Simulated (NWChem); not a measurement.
System meant: C4H5F; SMILES F[C@H]1C=CC1

NWChem input:

```
start job
memory heap 200 mb stack 900 mb global 1100 mb
geometry units angstroms noautoz
  F      0.039316     1.710707     0.257727
  C      0.034589     0.514538    -0.445184
  C      1.045430    -0.527795    -0.024656
  C      0.103005    -1.441622     0.249396
  C     -1.068735    -0.510836    -0.019874
  H      0.032606     0.762996    -1.513671
  H      2.131073    -0.529520    -0.015218
  H      0.141642    -2.491716     0.526634
  H     -1.787258    -0.810729    -0.793143
  H     -1.612933    -0.179929     0.870747
end
basis spherical
  * library def2-svp
end
dft
  xc b3lyp
  iterations 4
  mulliken
end
task dft energy
```

End of the output:

```
    Atom       Charge   Shell Charges
 -----------   ------   -------------------------------------------------------
    1 F    9     9.15   1.98  1.02  0.75  3.23  2.15  0.01
    2 C    6     5.88   1.96  0.61  0.29  1.82  1.01  0.18
    3 C    6     6.04   1.97  0.62  0.31  1.90  1.16  0.09
    4 C    6     6.00   1.97  0.62  0.31  1.87  1.14  0.09
    5 C    6     6.03   1.96  0.60  0.30  1.91  1.17  0.09
    6 H    1     0.99   0.66  0.27  0.07
    7 H    1     0.98   0.63  0.28  0.07
    8 H    1     0.99   0.64  0.28  0.07
    9 H    1     0.98   0.64  0.27  0.07
   10 H    1     0.97   0.64  0.26  0.07

 center of mass
 --------------
 x =   0.02998368 y =   0.13008572 z =   0.03113340

 moments of inertia (a.u.)
 ------------------
         378.310349873692           0.000000000000          -0.000000000000
           0.000000000000         163.497835596510          -0.000000000000
          -0.000000000000          -0.000000000000         482.066899621616

     Multipole analysis of the density
     ---------------------------------

     L   x y z        total         alpha         beta         nuclear
     -   - - -        -----         -----         ----         -------
     0   0 0 0     -0.000000    -19.000000    -19.000000     38.000000

     1   1 0 0     -0.049194     -0.024597     -0.024597     -0.000000
     1   0 1 0     -0.675359     -0.337679     -0.337679     -0.000000
     1   0 0 1     -0.295981     -0.147990     -0.147990     -0.000000

     2   2 0 0    -20.462708    -52.825701    -52.825701     85.188695
     2   1 1 0      0.089634     -0.187875     -0.187875      0.465384
     2   1 0 1     -0.126122     -0.019031     -0.019031     -0.088060
     2   0 2 0    -23.099137   -103.334396   -103.334396    183.569654
     2   0 1 1     -1.096312      1.511488      1.511488     -4.119288
     2   0 0 2    -21.636546    -21.723337    -21.723337     21.810128

 ------------------------------------------------------------------------
 dft energy failed                                                                                  0
 ------------------------------------------------------------------------
 ------------------------------------------------------------------------
  current input line :
    23: task dft energy
 ------------------------------------------------------------------------
 ------------------------------------------------------------------------
 This type of error is most commonly associated with calculations not reaching convergence criteria
 ------------------------------------------------------------------------
 For more information see the NWChem manual at https://nwchemgit.github.io

0:dft energy failed:Received an Error in Communication
```

Question: Can this run be used? If not, why, and what is the fix?

Answer: The run did not converge; its last values are not results. Cause: the SCF was allowed too few iterations. This input runs:
```
start job
memory heap 200 mb stack 900 mb global 1100 mb
geometry units angstroms noautoz
  F      0.039316     1.710707     0.257727
  C      0.034589     0.514538    -0.445184
  C      1.045430    -0.527795    -0.024656
  C      0.103005    -1.441622     0.249396
  C     -1.068735    -0.510836    -0.019874
  H      0.032606     0.762996    -1.513671
  H      2.131073    -0.529520    -0.015218
  H      0.141642    -2.491716     0.526634
  H     -1.787258    -0.810729    -0.793143
  H     -1.612933    -0.179929     0.870747
end
basis spherical
  * library def2-svp
end
dft
  xc b3lyp
  iterations 150
  mulliken
end
task dft energy
```
It converges to -255.01915 Ha (B3LYP/def2-SVP).
